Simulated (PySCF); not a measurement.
Gas-phase reaction: Ti(OH)4 → TiO2 + O2 + 2 H2

Method: PySCF energies (xtb for GFN2) plus ideal-gas RRHO corrections (1 bar). † marks an energy on the PBE0/def2-TZVP geometry and frequencies; other levels use their own. 6-31G* has spherical d functions here. Open shells (unrestricted): O2 (multiplicity 3); the rest are closed-shell singlets. GFN2 has no spin-polarisation term. B3LYP is the form with VWN-RPA correlation. Ti(OH)4: computed as isolated molecules; such fragments, hydroxides, amides, oligomers or adducts are transient or little studied in the gas. The harmonic model lacks anharmonicity and excited electronic states, which grow with temperature; levels with a mode under 35 cm⁻¹ are left out.

ΔH° and ΔS° at 298 K: B3LYP/6-31G* 881 kJ, 362 J/K; B3LYP/def2-TZVP† 930 kJ, 357 J/K; BLYP/def2-TZVP† 865 kJ, 357 J/K; GFN2-xTB 1374 kJ, 333 J/K; HF/6-31G* 972 kJ, 349 J/K; M06-2X/def2-TZVP† 1026 kJ, 357 J/K.

Problem. With the heat capacities included, give log10 K (1 bar) at 500, 600, 1200, 1400, 1600 K from B3LYP/6-31G*, B3LYP/def2-TZVP†, BLYP/def2-TZVP†, GFN2-xTB, HF/6-31G*, M06-2X/def2-TZVP†.

Solution. 
```json
[
 {"T (K)": "500", "B3LYP/6-31G*": "-73.2", "B3LYP/def2-TZVP†": "-78.6", "BLYP/def2-TZVP†": "-71.8", "GFN2-xTB": "-126.2", "HF/6-31G*": "-83.3", "M06-2X/def2-TZVP†": "-88.6"},
 {"T (K)": "600", "B3LYP/6-31G*": "-57.9", "B3LYP/def2-TZVP†": "-62.4", "BLYP/def2-TZVP†": "-56.8", "GFN2-xTB": "-102.4", "HF/6-31G*": "-66.5", "M06-2X/def2-TZVP†": "-70.8"},
 {"T (K)": "1200", "B3LYP/6-31G*": "-20.0", "B3LYP/def2-TZVP†": "-22.4", "BLYP/def2-TZVP†": "-19.6", "GFN2-xTB": "-43.1", "HF/6-31G*": "-24.6", "M06-2X/def2-TZVP†": "-26.6"},
 {"T (K)": "1400", "B3LYP/6-31G*": "-14.6", "B3LYP/def2-TZVP†": "-16.7", "BLYP/def2-TZVP†": "-14.3", "GFN2-xTB": "-34.7", "HF/6-31G*": "-18.7", "M06-2X/def2-TZVP†": "-20.3"},
 {"T (K)": "1600", "B3LYP/6-31G*": "-10.6", "B3LYP/def2-TZVP†": "-12.5", "BLYP/def2-TZVP†": "-10.4", "GFN2-xTB": "-28.4", "HF/6-31G*": "-14.3", "M06-2X/def2-TZVP†": "-15.7"}
]
```
